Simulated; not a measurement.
# As–As bond length (Å)

A. As (R-3m)
B. As (Cmce)

Computed with an electronic-structure code (plane waves, PAW), the program's default PAW set. Each column's cells are at rest at that level. No structure search was made; lower ones may exist. Atoms count as bonded under 1.18 times the sum of their covalent radii (1.35 for H and a metal); two metal atoms count in their first shell alone, and not where both have two or more other neighbours (but for close pairs of Ga, In, Hg or Tl). Mean, with the range where bonds differ.

| system | PBE+D3(BJ) | r2SCAN+D4 (own geometry) |
|---|---|---|
| A | 2.535 | ? |
| B | 2.501 (2.489 to 2.506) | 2.471 |

Q: What belongs in the gaps?

A: 
- A, r2SCAN+D4 (own geometry): 2.513

The program is an electronic-structure code.
